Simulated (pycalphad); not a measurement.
**Effect of Sn content in Al-Sn**

All values are pycalphad results on the COST 507 light-alloy database (1999) (1 atm), not direct measurements. These are 1990s assessments: newer ones move some temperatures and phases. Phase fractions are per mole of atoms.

```json
[
 {"alloy": "Al-57Sn (wt.%)", "liquidus (K)": "867", "first solid": "fcc", "solidus (K)": "502", "phases at 680 K": "fcc 0.74, liquid 0.26"},
 {"alloy": "Al-79.14Sn (wt.%)", "liquidus (K)": "850", "first solid": "fcc", "solidus (K)": "502", "phases at 680 K": "liquid 0.53, fcc 0.47"},
 {"alloy": "Al-98.22Sn (wt.%)", "liquidus (K)": "?", "first solid": "fcc", "solidus (K)": "502", "phases at 680 K": "?"}
]
```

Fill in the missing entries.


- Al-98.22Sn (wt.%), liquidus (K): 623
- Al-98.22Sn (wt.%), phases at 680 K: liquid 1.00
